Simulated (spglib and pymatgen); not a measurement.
## YFe₂SiC in Cmcm

Space group Cmcm (No. 63); a = 3.753 Å, b = 10.422 Å, c = 6.743 Å, α = β = γ = 90.00°

```
atom  site  symmetry       x       y       z
----  ----  --------  ------  ------  ------
Y       4c       m2m  0.0000  0.5493  0.2500
Fe      8f       m..  0.0000  0.1656  0.5627
Si      4c       m2m  0.0000  0.2690  0.2500
C       4a     2/m..  0.0000  0.0000  0.0000
```

The cell is strained by +2 % along [100]; perpendicular directions and fractional coordinates are kept.

Problem. What space group results, and how do the sites split?

Solution. Orthorhombic, point group mmm (order 8, from 8), Pearson symbol oS20. Sites in one of the equivalent settings:

Space group Cmcm (No. 63); a = 3.8279 Å, b = 10.4222 Å, c = 6.7429 Å, α = β = γ = 90.00°

```csv
atom,site,symmetry,x,y,z
Y,4c,m2m,0.0000,0.5493,0.2500
Fe,8f,m..,0.0000,0.1656,0.5627
Si,4c,m2m,0.0000,0.2690,0.2500
C,4a,2/m..,0.0000,0.0000,0.0000
```

Coordinates from mp-1206116 of the Materials Project (computed, not measured). (spglib and pymatgen; tolerance 0.01 Å.)
